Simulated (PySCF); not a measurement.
Gas-phase reaction: 2 SiH2ClNH2 + HSiNH2 = 3 NH3 + SiCl2 + 2 SiH

Computed with PySCF and rigid-rotor harmonic-oscillator thermochemistry at 1 bar. † marks an energy on the PBE0/def2-TZVP geometry and frequencies; other levels use their own. MP2 and CCSD(T) freeze the core. Open shells (unrestricted): SiH (multiplicity 2, electronic degeneracy 4); the rest are closed-shell singlets. Spin-orbit splitting is ignored; it lowers the true energy and changes the entropy of SiH. SiH2ClNH2, HSiNH2: computed as isolated molecules; such fragments, hydroxides, amides, oligomers or adducts are transient or little studied in the gas. MP2 isn't extrapolated to the basis-set limit; its ΔH°(298 K) is 811.9 kJ in def2-SVP and 845.2 kJ in def2-TZVPP. CCSD(T) isn't extrapolated to the basis-set limit; its ΔH°(298 K) is 760.5 kJ in def2-SVP and 794.0 kJ in def2-TZVPP. The harmonic model lacks anharmonicity and excited electronic states, which grow with temperature; levels with a mode under 35 cm⁻¹ are left out. Internal rotation in SiH2ClNH2, HSiNH2 is treated as a harmonic vibration of one conformer, which makes the entropy rough. Warning, large T1 diagnostic: SiH (CCSD(T)/def2-TZVPP†).

ΔH° and ΔS° at 298 K: CCSD(T)/def2-SVP† 760 kJ, 422 J/K; CCSD(T)/def2-TZVPP† 794 kJ, 422 J/K; MP2/def2-TZVPP† 845 kJ, 422 J/K; PBE/def2-SVP 797 kJ, 423 J/K; r2SCAN/def2-TZVP† 841 kJ, 422 J/K; LDA/def2-TZVP† 910 kJ, 422 J/K.

### Question
With the heat capacities included, give log10 K (1 bar) at 500, 800, 1000, 1400, 2000 K from CCSD(T)/def2-SVP†, CCSD(T)/def2-TZVPP†, MP2/def2-TZVPP†, PBE/def2-SVP, r2SCAN/def2-TZVP†, LDA/def2-TZVP†.

### Answer
```
T (K)  CCSD(T)/def2-SVP†  CCSD(T)/def2-TZVPP†  MP2/def2-TZVPP†  PBE/def2-SVP  r2SCAN/def2-TZVP†  LDA/def2-TZVP†
-----  -----------------  -------------------  ---------------  ------------  -----------------  --------------
500                -57.4                -60.9            -66.2         -61.2              -65.7           -73.0
800                -27.8                -30.0            -33.3         -30.2              -33.0           -37.6
1000               -18.1                -19.8            -22.5         -20.0              -22.3           -25.9
1400                -7.2                 -8.4            -10.3          -8.6              -10.1           -12.7
2000                 0.8                 -0.1             -1.4          -0.2               -1.3            -3.1
```
